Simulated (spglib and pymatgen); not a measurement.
Eu₂MgIrO₆: a form to analyse

Space group P2₁/c (No. 14); a = 5.4859 Å, b = 5.6061 Å, c = 9.5217 Å, α = γ = 90.00°, β = 125.15°

```json
[
 {"atom": "Eu", "site": "4e", "symmetry": "1", "x": "0.2394", "y": "0.5478", "z": "0.2490"},
 {"atom": "Mg", "site": "2a", "symmetry": "-1", "x": "0.0000", "y": "0.0000", "z": "0.0000"},
 {"atom": "Ir", "site": "2d", "symmetry": "-1", "x": "0.5000", "y": "0.0000", "z": "0.5000"},
 {"atom": "O", "site": "4e", "symmetry": "1", "x": "0.8374", "y": "0.3010", "z": "0.0429"},
 {"atom": "O", "site": "4e", "symmetry": "1", "x": "0.6623", "y": "0.4782", "z": "0.2460"},
 {"atom": "O", "site": "4e", "symmetry": "1", "x": "0.2592", "y": "0.2927", "z": "0.4560"}
]
```

### Question
Treat the ions as point charges Eu +3, Mg +2, Ir +4, O -2: what are the Madelung potentials and the lattice sum per formula unit?

### Answer
Ewald energy -337.93 eV per Eu2MgIrO6 (-32605 kJ/mol). Potentials: Eu (4e) -28.79 V, Mg (2a) -28.74 V, Ir (2d) -43.61 V, O (4e at 0.837, 0.301, 0.043) 22.56 V, O (4e at 0.662, 0.478, 0.246) 22.78 V, O (4e at 0.259, 0.293, 0.456) 22.46 V (zero of potential: the cell average). This is the point-charge term alone, without repulsion, polarisation or covalency.

Structure: Materials Project mp-1188494, relaxed with DFT. (spglib and pymatgen; tolerance 0.01 Å.)
